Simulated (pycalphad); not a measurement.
Computed with pycalphad from the COST 507 light-alloy database (1999), at 1 atm. The database dates from 1999; later assessments differ in places, in temperatures and in the compounds included.

How does the equilibrium phase assembly of Sn-2.962Zr (wt.%) change on cooling from 1127 °C to 227 °C?


```csv
T (°C),phases above,phases below
727.6,liquid,liquid + SN2ZR
228.9,liquid + SN2ZR,bct (Sn) + SN2ZR
```
Changes were sought between steps of 50 K, so a narrower field can be missed.

Database names, with the compositions (at.%) that they take in these runs: SN2ZR: Sn 67 Zr 33.
